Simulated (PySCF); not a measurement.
Computed IR spectrum (relative IR intensity) of a molecule C2H6GeO3. Coordinates come from a PBE-D3(BJ)/def2-SVP optimisation. Other conformers were not sampled. Calculation: PySCF 2.14.0 with PBE-D3(BJ)/def2-SVP. Frequencies are harmonic and unscaled.

```tsv
ν (cm⁻¹)	relative intensity
32	2.7
125	23
144	24
150	2.6
167	18
282	27
291	11
572	3.4
651	67
665	14
680	74
691	33
865	42
879	23
1107	29
1297	22
1369	9.5
1373	8.4
1751	74
2024	100
3094	3.5
3720	25
3732	30
```

Which structure fits?
A. C[C](=O)[GeH]([OH])[OH]
B. OCC1[O][GeH2][O]1
C. O=CC[O][GeH2][OH]
D. O=[C](O)[GeH2][CH2]O

A, C[C](=O)[GeH]([OH])[OH]
